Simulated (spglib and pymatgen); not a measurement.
```yaml
crystal:
  lattice:
    - [3.45791, 0.00000, 0.00000]
    - [-1.72896, 2.99464, 0.00000]
    - [0.00000, 0.00000, 11.70532]
  atoms:
    - { symbol: Lu, position: [0.00000, 0.00000, 0.50000] }
    - { symbol: Lu, position: [0.00000, 0.00000, 0.00000] }
    - { symbol: Ga, position: [0.66667, 0.33333, 0.75000] }
    - { symbol: Ga, position: [0.33333, 0.66667, 0.25000] }
    - { symbol: O, position: [0.66667, 0.33333, 0.58560] }
    - { symbol: O, position: [0.33333, 0.66667, 0.41440] }
    - { symbol: O, position: [0.33333, 0.66667, 0.08560] }
    - { symbol: O, position: [0.66667, 0.33333, 0.91440] }
    - { symbol: O, position: [0.00000, 0.00000, 0.75000] }
    - { symbol: O, position: [0.00000, 0.00000, 0.25000] }
```

**Question.** Give the reciprocal lattice vectors (with 2π) and the volume of the Brillouin zone.

**Answer.** rows in 1/Å:
```
1.8170  1.0491  0.0000
0.0000  2.0981  0.0000
0.0000  0.0000  0.5368
```

Zone volume 2.046 Å⁻³.

**Question.** How many irreducible k-points remain of a Γ-centred 11×11×3 mesh, with time reversal?

**Answer.** 32 of 363.

**Question.** Give a standard band path and its points in this reciprocal basis.

**Answer.** This is not unique; one that fits is the path of Hinuma et al. (seekpath, lattice type hP2): Γ–M, M–K, K–Γ, Γ–A, A–L, L–H, H–A, L–M, H–K.

```tsv
point	k1	k2	k3
Γ	0.0000	0.0000	0.0000
M	0.5000	0.0000	0.0000
K	0.3333	0.3333	0.0000
A	0.0000	0.0000	0.5000
L	0.5000	0.0000	0.5000
H	0.3333	0.3333	0.5000
```

Coordinates from mp-755342 of the Materials Project (computed, not measured). (spglib and pymatgen; tolerance 0.01 Å.)
